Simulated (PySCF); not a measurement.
Gas-phase reaction: GeHCl + GeCl₄ ⇌ HCl + 2 GeCl₂

Computed with PySCF and rigid-rotor harmonic-oscillator thermochemistry at 1 bar. † marks an energy on the PBE0/def2-TZVP geometry and frequencies; other levels use their own. 6-31G* has spherical d functions here. All species are closed-shell singlets. B3LYP is the form with VWN-RPA correlation. Ge: all electrons, no relativistic terms. GeHCl: computed as isolated molecules; such fragments, hydroxides, amides, oligomers or adducts are transient or little studied in the gas. The harmonic model lacks anharmonicity and excited electronic states, which grow with temperature; levels with a mode under 35 cm⁻¹ are left out.

```
level              ΔE electronic, kJ  ΔH°(298 K), kJ  ΔS°(298 K), J/K  ΔG°(1600 K), kJ
-----------------  -----------------  --------------  ---------------  ---------------
B3LYP/6-31G*                      -2              -4              164             -253
M06-2X/def2-TZVP†                 55              54              164             -196
PBE0/def2-TZVP                    31              30              164             -220
r2SCAN/def2-TZVP†                 37              36              164             -214
LDA/def2-TZVP†                    38              37              164             -213
```
ΔH° is lowest at B3LYP/6-31G* and highest at M06-2X/def2-TZVP†. No reference value is set beside these.
